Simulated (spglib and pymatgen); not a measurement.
This cell was written in a non-standard basis with a shifted origin.

```yaml
crystal:
  lattice:
    - [-5.30384, -6.85958, 6.07289]
    - [1.61798, -6.41163, 3.98125]
    - [3.84708, 0.61867, 12.86360]
  atoms:
    - { symbol: Lu, position: [0.17983, 0.89001, 0.34636] }
    - { symbol: Lu, position: [0.50389, 0.06595, 0.84636] }
    - { symbol: Lu, position: [0.00389, 0.24613, 0.48312] }
    - { symbol: Lu, position: [0.67983, 0.07019, 0.98312] }
    - { symbol: O, position: [0.64682, 0.90475, 0.72184] }
    - { symbol: O, position: [0.03690, 0.01467, 0.22184] }
    - { symbol: O, position: [0.53690, 0.23139, 0.10764] }
    - { symbol: O, position: [0.04074, 0.91622, 0.50688] }
    - { symbol: O, position: [0.74213, 0.62447, 0.46101] }
    - { symbol: O, position: [0.64298, 0.81398, 0.00688] }
    - { symbol: O, position: [0.14682, 0.12147, 0.60764] }
    - { symbol: O, position: [0.54074, 0.32216, 0.82260] }
    - { symbol: O, position: [0.14298, 0.21992, 0.32260] }
    - { symbol: O, position: [0.44159, 0.51167, 0.36847] }
    - { symbol: O, position: [0.24213, 0.21113, 0.86847] }
    - { symbol: O, position: [0.94159, 0.92501, 0.96101] }
    - { symbol: Rb, position: [0.71381, 0.53689, 0.25765] }
    - { symbol: Rb, position: [0.46991, 0.59925, 0.57183] }
    - { symbol: Rb, position: [0.25575, 0.84076, 0.83677] }
    - { symbol: Rb, position: [0.42797, 0.16854, 0.33677] }
    - { symbol: Rb, position: [0.75575, 0.96760, 0.49271] }
    - { symbol: Rb, position: [0.78688, 0.43823, 0.72494] }
    - { symbol: Rb, position: [0.96991, 0.78079, 0.75765] }
    - { symbol: Rb, position: [0.21381, 0.35535, 0.07183] }
    - { symbol: Rb, position: [0.92797, 0.29538, 0.99271] }
    - { symbol: Rb, position: [0.39684, 0.69791, 0.10454] }
    - { symbol: Rb, position: [0.89684, 0.82827, 0.22494] }
    - { symbol: Rb, position: [0.28688, 0.30787, 0.60454] }
```

Q: Determine the space group and list the independent atoms.

A: Monoclinic, point group 2/m, Pearson symbol mP28; the primitive cell holds 28 atoms. Sites, in one of the equivalent choices of origin:

Space group P2₁/c (No. 14); a = 7.719 Å, b = 7.245 Å, c = 11.545 Å, α = γ = 90.00°, β = 93.93°

| atom | site | symmetry | x | y | z |
|---|---|---|---|---|---|
| Rb | 4e | 1 | 0.1414 | 0.1639 | 0.0780 |
| Rb | 4e | 1 | 0.4337 | 0.3780 | 0.3429 |
| Rb | 4e | 1 | 0.1246 | 0.6950 | 0.1898 |
| Lu | 4e | 1 | 0.6585 | 0.4120 | 0.0684 |
| O | 4e | 1 | 0.7529 | 0.1503 | 0.0463 |
| O | 4e | 1 | 0.3892 | 0.4489 | 0.0921 |
| O | 4e | 1 | 0.1987 | 0.0550 | 0.3071 |

Coordinates from mp-772821 of the Materials Project (computed, not measured). By spglib and pymatgen, symprec 0.01 Å.
